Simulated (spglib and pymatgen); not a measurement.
Simulated powder pattern, Cu Kα1, λ = 1.54056 Å (kinematic, ideal powder, no thermal factors, no anomalous dispersion; the 14 strongest lines at most, above 1 %, up to 2θ = 90°):

```
2θ (°)  I/Imax (%)
------  ----------
18.57           22
18.90           13
19.76          100
26.61           16
33.88           46
37.18           33
42.45           16
43.49           34
53.52           11
57.27          9.8
61.47           17
68.56          9.0
69.89          9.3
72.14           11
```

### Question
Which structure gives this pattern?
(A) LiBeB, P2₁/m (No. 11), a = 3.7038 Å, b = 2.9987 Å, c = 5.7452 Å, α = γ = 90.00°, β = 98.57°
(B) LiB6C, Amm2 (No. 38), a = 4.6922 Å, b = 8.9778 Å, c = 5.6380 Å, α = β = γ = 90.00°
(C) Al3BC, P6₃/mmc (No. 194), a = b = 3.4812 Å, c = 11.4684 Å, α = β = 90.00°, γ = 120.00°
(D) LiBH4, P6₃mc (No. 186), a = b = 4.2028 Å, c = 7.4201 Å, α = β = 90.00°, γ = 120.00°

### Answer
B, LiB6C, Amm2 (No. 38), a = 4.6922 Å, b = 8.9778 Å, c = 5.6380 Å, α = β = γ = 90.00°

Other candidates: Al3BC, DFT-relaxed, Materials Project mp-1228446; LiBH4, DFT-relaxed, Materials Project mp-2659898; LiBeB, DFT-relaxed, Materials Project mp-1018783.

Structure: Materials Project mp-569450, relaxed with DFT. Worked out with spglib and pymatgen to 0.01 Å.
